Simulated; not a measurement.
DFT, PBE, plane waves, the program's default PAW files: fcc Al, atoms displaced (Al108), 108 atoms. Basis and mesh were picked for this test and aren't claimed converged.

```json
{
 "cell": "12.15, 12.15, 12.15 Å; 90, 90, 90°",
 "distance_to_the_nearest_atom": "2.72 to 2.83 Å",
 "task": "single point",
 "k mesh": "2×2×2",
 "hamiltonian.xc": "pbe",
 "kind_of_files": "paw",
 "scf.occupations.method": "fermi_dirac",
 "scf.occupations.width": "0.1 eV",
 "output.forces": "true",
 "accuracy": "medium (default)",
 "basis.precision": "auto (default)",
 "basis.xc_grid": "2 (default)",
 "scf.eigensolver.kind": "auto (default)",
 "scf.mixing.algorithm": "auto (default)",
 "scf.mixing.preconditioner": "auto (default)",
 "scf.convergence.dr2_threshold": "1e-06 (default)",
 "scf.lower_state_search": "light (default)",
 "k-points after symmetry": "8",
 "bands_at_the_start": "270",
 "electrons": "324",
 "plane waves at Γ": "35033",
 "cutoff (eV)": "420",
 "FFT grid": "90×90×90",
 "symmetry_operations": "1"
}
```

Hardware: AMD EPYC (Zen 5), 96 cores on 1 socket, no SMT, 12 L3 cache groups.

Each set of copies ran two to five times on the otherwise empty node; times are medians from launch to the last exit. Processes are pinned to neighbouring cores unless said otherwise. The build: release build for x86-64 with AVX-512, one process with threads; another build can shift the numbers. Scratch files lie in a memory file system.

Ways to fill 96 cores (the node offers 329 GiB):
- 6 copies of 16 threads, --max-ram 40960MiB
- 3 copies of 32 threads, --max-ram 81920MiB
- 96 threads, --max-ram 200GiB
- 2 copies of 48 threads, --max-ram 122880MiB
- 12 copies of 8 threads, --max-ram 20480MiB
- 4 copies of 24 threads, --max-ram 61440MiB

Which packing maximises jobs per hour, and what does it cost in the time of one job?

12 copies of 8 threads, --max-ram 20480MiB: 1500 jobs an hour. At the low end 96 threads, --max-ram 200GiB gives 780. The best is the narrowest job tried, and narrower ones have no timing here. One job is done soonest with 96 threads, --max-ram 200GiB (4.6 s against 29 s).

```csv
way,time till all copies end,jobs an hour,"memory in all, scratch files included"
"12 copies of 8 threads, --max-ram 20480MiB",29 s,1500,220 GiB
"6 copies of 16 threads, --max-ram 40960MiB",16 s,1400,110 GiB
"4 copies of 24 threads, --max-ram 61440MiB",11 s,1300,72 GiB
"3 copies of 32 threads, --max-ram 81920MiB",9.0 s,1200,54 GiB
"2 copies of 48 threads, --max-ram 122880MiB",6.8 s,1100,37 GiB
"96 threads, --max-ram 200GiB",4.6 s,780,20 GiB
```

Keys are those of the program.
